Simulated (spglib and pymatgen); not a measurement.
```cif
data_Al16Ni4Y4
_chemical_formula_sum 'Y4 Al16 Ni4'
_space_group_name_H-M_alt 'Cmcm'
_space_group_IT_number 63
_space_group_name_Hall '-C 2c 2'
_cell_length_a 4.04824
_cell_length_b 15.35548
_cell_length_c 6.56212
_cell_angle_alpha 90.000
_cell_angle_beta 90.000
_cell_angle_gamma 90.000
loop_
_space_group_symop_operation_xyz
  'x, y, z'
  '-x, -y, -z'
  '-x, -y, z+1/2'
  'x, y, -z+1/2'
  'x, -y, -z'
  '-x, y, z'
  '-x, y, -z+1/2'
  'x, -y, z+1/2'
  'x+1/2, y+1/2, z'
  '-x+1/2, -y+1/2, -z'
  '-x+1/2, -y+1/2, z+1/2'
  'x+1/2, y+1/2, -z+1/2'
  'x+1/2, -y+1/2, -z'
  '-x+1/2, y+1/2, z'
  '-x+1/2, y+1/2, -z+1/2'
  'x+1/2, -y+1/2, z+1/2'
loop_
_atom_site_label
_atom_site_type_symbol
_atom_site_symmetry_multiplicity
_atom_site_Wyckoff_symbol
_atom_site_fract_x
_atom_site_fract_y
_atom_site_fract_z
_atom_site_occupancy
Y1 Y 4 c 0.00000 0.38253 0.25000 1
Al1 Al 8 f 0.00000 0.18946 0.05328 1
Al2 Al 4 a 0.00000 0.00000 0.00000 1
Al3 Al 4 c 0.00000 0.57710 0.25000 1
Ni1 Ni 4 c 0.00000 0.72626 0.25000 1
```

**Question.** Do the factor-group analysis of the Γ-point phonons.

**Answer.** Point group mmm, 12 atoms in the primitive cell, 36 modes. Γ = 5Ag + 4B1g + B2g + 5B3g + 2Au + 7B1u + 7B2u + 5B3u. Acoustic: B1u + B2u + B3u. IR active: 6B1u + 6B2u + 4B3u. Raman active: 5Ag + 4B1g + B2g + 5B3g. Silent: 2Au. (Labels as in phonopy's character tables, standard setting.)

Structure: Materials Project mp-3602, relaxed with DFT. Worked out with spglib and pymatgen to 0.01 Å.
